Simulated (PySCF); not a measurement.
Vertical excitations of a molecule C4H5ClSi from TDDFT-ωB97X/def2-SVPD run with PySCF 2.14.0, as energy in eV (oscillator strength): 5.17 (0.000), 5.29 (0.245), 5.37 (0.000), 6.97 (0.864), 7.44 (0.000), 7.47 (0.004), 7.79 (0.003), 7.97 (0.003), 8.12 (0.039), 8.14 (0.022). Lowest triplet (TDA): 3.31 eV. The structure is a stationary point at r2SCAN-D4/def2-SVP. The geometry has at least one imaginary mode, so it is a saddle point at that level. The values are those of a single conformer.

Problem. Which structure fits?
A. C#C[SiH2]/C=C/Cl
B. C#C/C([SiH3])=C\Cl
C. C=CC#C[SiH2]Cl
D. C#C/C=C\[SiH2]Cl

Solution. C, C=CC#C[SiH2]Cl
